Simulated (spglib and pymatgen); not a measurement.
Tb4CdRh: one structure

```
CELL_PARAMETERS angstrom
      0.00000     6.79615     6.79615
      6.79615     0.00000     6.79615
      6.79615     6.79615     0.00000
ATOMIC_POSITIONS crystal
  Tb 0.65079 0.04763 0.65079
  Tb 0.65079 0.65079 0.04763
  Tb 0.65079 0.65079 0.65079
  Tb 0.04763 0.65079 0.65079
  Tb 0.43680 0.43680 0.06320
  Tb 0.06320 0.43680 0.43680
  Tb 0.06320 0.06320 0.43680
  Tb 0.43680 0.06320 0.06320
  Tb 0.06320 0.43680 0.06320
  Tb 0.43680 0.06320 0.43680
  Tb 0.18967 0.81033 0.18967
  Tb 0.81033 0.18967 0.81033
  Tb 0.18967 0.81033 0.81033
  Tb 0.81033 0.18967 0.18967
  Tb 0.81033 0.81033 0.18967
  Tb 0.18967 0.18967 0.81033
  Cd 0.41955 0.74135 0.41955
  Cd 0.41955 0.41955 0.74135
  Cd 0.41955 0.41955 0.41955
  Cd 0.74135 0.41955 0.41955
  Rh 0.42669 0.85777 0.85777
  Rh 0.85777 0.42669 0.85777
  Rh 0.85777 0.85777 0.42669
  Rh 0.85777 0.85777 0.85777
```

Give it as an XYZ file.


```xyz
24
Lattice="0.0000 6.7961 6.7961 6.7961 0.0000 6.7961 6.7961 6.7961 0.0000" Properties=species:S:1:pos:R:3 pbc="T T T"
Tb     4.7466     8.8457     4.7466
Tb     4.7466     4.7466     8.8457
Tb     8.8457     8.8457     8.8457
Tb     8.8457     4.7466     4.7466
Tb     3.3981     3.3981     5.9371
Tb     5.9371     3.3981     3.3981
Tb     3.3981     3.3981     0.8590
Tb     0.8590     3.3981     3.3981
Tb     3.3981     0.8590     3.3981
Tb     3.3981     5.9371     3.3981
Tb     6.7961     2.5780     6.7961
Tb     6.7961    11.0142     6.7961
Tb    11.0142     6.7961     6.7961
Tb     2.5780     6.7961     6.7961
Tb     6.7961     6.7961    11.0142
Tb     6.7961     6.7961     2.5780
Cd     7.8896     5.7026     7.8896
Cd     7.8896     7.8896     5.7026
Cd     5.7026     5.7026     5.7026
Cd     5.7026     7.8896     7.8896
Rh    11.6591     8.7294     8.7294
Rh     8.7294    11.6591     8.7294
Rh     8.7294     8.7294    11.6591
Rh    11.6591    11.6591    11.6591
```

Structure: Materials Project mp-568366, relaxed with DFT. Analysis: spglib and pymatgen, 0.01 Å.
